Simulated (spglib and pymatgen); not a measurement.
Film: Zr6CoSn2, P-62m (No. 189), a = b = 7.9798 Å, c = 3.4957 Å, α = β = 90.00°, γ = 120.00°.

Substrate: GaAs, F-43m (No. 216), a = b = c = 5.7502 Å, α = β = γ = 90.00°; face (001).

Problem. Find a small coincidence cell for low-index faces of Zr6CoSn2 on GaAs (001), and its misfit.

Solution. Several could match; the one computed here: lattice matching after Zur and McGill, cells up to 250 Å², about 3 % in length and 1 % in angle, strain as put on the film; geometry alone, chemistry at the interface ignored.

```csv
film face,film meshes,substrate meshes,area (Å²),side 1 (Å),side 2 (Å),angle (°),strain 1 (%),strain 2 (%)
(001),3,10,165.3,8.13,20.73,78.7,+1.9,-1.8
(100),7,12,198.4,8.13,24.40,90.0,+1.9,-0.3
(110),none,–,–,–,–,–,–,–
(101),none,–,–,–,–,–,–,–
```

GaAs: Structure: Materials Project mp-2534, relaxed with DFT.

Structure: Materials Project mp-1206072, relaxed with DFT. By spglib and pymatgen, symprec 0.01 Å.
